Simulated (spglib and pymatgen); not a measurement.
```cif
data_Mo2O12Sr4Zn2
_chemical_formula_sum 'Sr4 Zn2 Mo2 O12'
_space_group_name_H-M_alt 'I4/m'
_space_group_IT_number 87
_space_group_name_Hall '-I 4'
_cell_length_a 5.66417
_cell_length_b 5.66417
_cell_length_c 8.10308
_cell_angle_alpha 90.000
_cell_angle_beta 90.000
_cell_angle_gamma 90.000
loop_
_atom_site_label
_atom_site_type_symbol
_atom_site_symmetry_multiplicity
_atom_site_Wyckoff_symbol
_atom_site_fract_x
_atom_site_fract_y
_atom_site_fract_z
_atom_site_occupancy
Sr1 Sr 4 d 0.00000 0.50000 0.25000 1
Zn1 Zn 2 b 0.00000 0.00000 0.50000 1
Mo1 Mo 2 a 0.00000 0.00000 0.00000 1
O1 O 8 h 0.20081 0.27829 0.00000 1
O2 O 4 e 0.00000 0.00000 0.23981 1
```

**Question.** State what symmetry allows for the dielectric, piezoelectric and elastic tensors.

**Answer.** 
```
Item                                                                                             Result
------------------------  -----------------------------------------------------------------------------
Point group                                                                                         4/m
Centre of inversion                                                                                 yes
Chiral (Sohncke) group                                                                               no
Spontaneous polarisation                                                                      forbidden
Dielectric tensor                                                 2 independent; non-zero ε11, ε22, ε33
Piezoelectric tensor                                                                           all zero
Elastic tensor            7 independent; non-zero C11, C12, C13, C16, C22, C23, C26, C33, C44, C55, C66
```

(Cartesian frame: a along x, b in the xy plane; Voigt indices.)

The structure is the DFT-relaxed one (GGA, GGA+U or r2SCAN) of Materials Project entry mp-1079971. Worked out with spglib and pymatgen to 0.01 Å.
